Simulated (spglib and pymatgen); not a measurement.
Space group Pnma (No. 62); a = 6.976 Å, b = 4.063 Å, c = 7.867 Å, α = β = γ = 90.00°

```tsv
atom	site	symmetry	x	y	z
Tm	4c	.m.	0.0342	0.2500	0.1918
As	4c	.m.	0.2436	0.2500	0.8788
Pd	4c	.m.	0.1417	0.2500	0.5630
```

Question: Which lines does a powder of this crystal give with neutron radiation (λ = 1.5401 Å)?

Answer: Simulated powder pattern, neutron, λ = 1.5401 Å (kinematic, ideal powder, no thermal factors, coherent scattering alone; the 30 strongest lines at most, above 1 %, up to 2θ = 90°):

```csv
2θ (°),d (Å),I/Imax (%),hkl
33.83,2.647,39,(210)
34.19,2.619,44,(112)
34.32,2.610,16,(202)
35.75,2.508,100,(211)
36.57,2.455,24,(103)
40.40,2.230,13,(301)
40.91,2.203,61,(013)
43.00,2.101,32,(113)
43.11,2.096,15,(203)
44.55,2.032,53,(020)
45.25,2.002,34,(302)
46.39,1.955,17,(311)
57.42,1.603,13,(222)
58.95,1.565,21,(123)
61.69,1.502,13,(321)
63.72,1.459,16,(223)
65.37,1.426,38,(322)
66.28,1.409,35,(314)
72.03,1.310,14,(224)
72.55,1.301,39,(511)
73.40,1.289,15,(106)
76.30,1.247,30,(231)
76.72,1.241,26,(315)
77.65,1.228,17,(116)
77.92,1.225,15,(125)
79.57,1.203,22,(033)
80.99,1.186,13,(133)
81.58,1.179,13,(513)
85.17,1.138,17,(504)
86.61,1.123,13,(415)
```

Coordinates from mp-1095625 of the Materials Project (computed, not measured). (spglib and pymatgen; tolerance 0.01 Å.)
